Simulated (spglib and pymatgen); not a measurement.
Space group P-42₁c (No. 114); a = b = 6.924 Å, c = 7.077 Å, α = β = γ = 90.00°

```json
[
 {"atom": "Na", "site": "4d", "symmetry": "2..", "x": "0.5000", "y": "0.0000", "z": "0.0803"},
 {"atom": "Na", "site": "2a", "symmetry": "-4..", "x": "0.0000", "y": "0.0000", "z": "0.0000"},
 {"atom": "P", "site": "2b", "symmetry": "-4..", "x": "0.0000", "y": "0.0000", "z": "0.5000"},
 {"atom": "S", "site": "8e", "symmetry": "1", "x": "0.3098", "y": "0.3485", "z": "0.1659"}
]
```

**Question.** Generate every atomic position in the conventional cell.

**Answer.** 16 atoms, in fractional coordinates:

```
atom       x       y       z
----  ------  ------  ------
Na    0.0000  0.5000  0.4197
Na    0.0000  0.5000  0.9197
Na    0.5000  0.0000  0.0803
Na    0.5000  0.0000  0.5803
Na    0.0000  0.0000  0.0000
Na    0.5000  0.5000  0.5000
P     0.0000  0.0000  0.5000
P     0.5000  0.5000  0.0000
S     0.1515  0.1902  0.6659
S     0.1902  0.8485  0.3341
S     0.3098  0.3485  0.1659
S     0.3485  0.6902  0.8341
S     0.6515  0.3098  0.8341
S     0.6902  0.6515  0.1659
S     0.8098  0.1515  0.3341
S     0.8485  0.8098  0.6659
```

Coordinates from mp-28782 of the Materials Project (computed, not measured). By spglib and pymatgen, symprec 0.01 Å.
